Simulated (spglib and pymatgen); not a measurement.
**Hf6Be15Pd8: one structure**

```cif
data_Be60Hf24Pd32
_chemical_formula_sum 'Hf24 Be60 Pd32'
_space_group_name_H-M_alt 'Fm-3m'
_space_group_IT_number 225
_space_group_name_Hall '-F 4 2 3'
_cell_length_a 11.35098
_cell_length_b 11.35098
_cell_length_c 11.35098
_cell_angle_alpha 90.000
_cell_angle_beta 90.000
_cell_angle_gamma 90.000
loop_
_atom_site_label
_atom_site_type_symbol
_atom_site_symmetry_multiplicity
_atom_site_Wyckoff_symbol
_atom_site_fract_x
_atom_site_fract_y
_atom_site_fract_z
_atom_site_occupancy
Hf1 Hf 24 e 0.00000 0.00000 0.19926 1
Be1 Be 32 f 0.17361 0.17361 0.17361 1
Be2 Be 24 d 0.00000 0.25000 0.25000 1
Be3 Be 4 b 0.50000 0.50000 0.50000 1
Pd1 Pd 32 f 0.37510 0.37510 0.37510 1
```

Compute the powder pattern for Cu Kα1 radiation (λ = 1.54056 Å).

Simulated powder pattern, Cu Kα1, λ = 1.54056 Å (kinematic, ideal powder, no thermal factors, no anomalous dispersion; the 30 strongest lines at most, above 1 %, up to 2θ = 90°):

```json
[
 {"2θ (°)": "15.60", "d (Å)": "5.675", "I/Imax (%)": "41", "hkl": "(200)"},
 {"2θ (°)": "22.13", "d (Å)": "4.013", "I/Imax (%)": "11", "hkl": "(220)"},
 {"2θ (°)": "26.01", "d (Å)": "3.422", "I/Imax (%)": "18", "hkl": "(311)"},
 {"2θ (°)": "27.19", "d (Å)": "3.277", "I/Imax (%)": "70", "hkl": "(222)"},
 {"2θ (°)": "34.41", "d (Å)": "2.604", "I/Imax (%)": "100", "hkl": "(331)"},
 {"2θ (°)": "35.33", "d (Å)": "2.538", "I/Imax (%)": "5.0", "hkl": "(420)"},
 {"2θ (°)": "38.83", "d (Å)": "2.317", "I/Imax (%)": "29", "hkl": "(422)"},
 {"2θ (°)": "41.29", "d (Å)": "2.184", "I/Imax (%)": "96", "hkl": "(511)+(333)"},
 {"2θ (°)": "45.15", "d (Å)": "2.007", "I/Imax (%)": "88", "hkl": "(440)"},
 {"2θ (°)": "47.34", "d (Å)": "1.919", "I/Imax (%)": "2.9", "hkl": "(531)"},
 {"2θ (°)": "48.05", "d (Å)": "1.892", "I/Imax (%)": "13", "hkl": "(600)+(442)"},
 {"2θ (°)": "53.50", "d (Å)": "1.711", "I/Imax (%)": "8.1", "hkl": "(622)"},
 {"2θ (°)": "56.09", "d (Å)": "1.638", "I/Imax (%)": "3.4", "hkl": "(444)"},
 {"2θ (°)": "57.98", "d (Å)": "1.589", "I/Imax (%)": "16", "hkl": "(551)+(711)"},
 {"2θ (°)": "58.60", "d (Å)": "1.574", "I/Imax (%)": "12", "hkl": "(640)"},
 {"2θ (°)": "62.83", "d (Å)": "1.478", "I/Imax (%)": "17", "hkl": "(553)+(731)"},
 {"2θ (°)": "65.76", "d (Å)": "1.419", "I/Imax (%)": "10", "hkl": "(800)"},
 {"2θ (°)": "67.48", "d (Å)": "1.387", "I/Imax (%)": "33", "hkl": "(733)"},
 {"2θ (°)": "68.05", "d (Å)": "1.377", "I/Imax (%)": "3.7", "hkl": "(644)+(820)"},
 {"2θ (°)": "70.31", "d (Å)": "1.338", "I/Imax (%)": "22", "hkl": "(822)+(660)"},
 {"2θ (°)": "71.99", "d (Å)": "1.311", "I/Imax (%)": "22", "hkl": "(555)+(751)"},
 {"2θ (°)": "74.74", "d (Å)": "1.269", "I/Imax (%)": "6.7", "hkl": "(840)"},
 {"2θ (°)": "76.37", "d (Å)": "1.246", "I/Imax (%)": "9.5", "hkl": "(753)+(911)"},
 {"2θ (°)": "76.92", "d (Å)": "1.238", "I/Imax (%)": "8.6", "hkl": "(842)"},
 {"2θ (°)": "79.08", "d (Å)": "1.210", "I/Imax (%)": "1.7", "hkl": "(664)"},
 {"2θ (°)": "83.35", "d (Å)": "1.159", "I/Imax (%)": "8.2", "hkl": "(844)"},
 {"2θ (°)": "84.94", "d (Å)": "1.141", "I/Imax (%)": "17", "hkl": "(933)+(771)"},
 {"2θ (°)": "85.47", "d (Å)": "1.135", "I/Imax (%)": "4.2", "hkl": "(10 0 0)+(860)"},
 {"2θ (°)": "87.58", "d (Å)": "1.113", "I/Imax (%)": "7.7", "hkl": "(862)+(10 2 0)"},
 {"2θ (°)": "89.17", "d (Å)": "1.097", "I/Imax (%)": "22", "hkl": "(951)+(773)"}
]
```

The structure is the DFT-relaxed one (GGA, GGA+U or r2SCAN) of Materials Project entry mp-1212443. Analysis: spglib and pymatgen, 0.01 Å.
